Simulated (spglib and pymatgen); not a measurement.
## Te$_{4}$MoBr in P-1

Space group P-1 (No. 2); a = 6.8873 Å, b = 8.1075 Å, c = 8.1950 Å, α = 113.74°, β = 102.93°, γ = 101.26°

```
atom  site  symmetry       x       y       z
----  ----  --------  ------  ------  ------
Te      2i         1  0.1224  0.3247  0.1775
Te      2i         1  0.0337  0.8865  0.2191
Te      2i         1  0.4622  0.7687  0.0606
Te      2i         1  0.6121  0.1419  0.3039
Mo      2i         1  0.7824  0.0000  0.0009
Br      2i         1  0.2536  0.4026  0.5797
```

Question: Do the factor-group analysis of the Γ-point phonons.

Answer: Point group -1, 12 atoms in the primitive cell, 36 modes. Γ = 18Ag + 18Au. Acoustic: 3Au. IR active: 15Au. Raman active: 18Ag. Silent: none. (Labels as in phonopy's character tables, standard setting.)

Coordinates from mp-29190 of the Materials Project (computed, not measured). (spglib and pymatgen; tolerance 0.01 Å.)
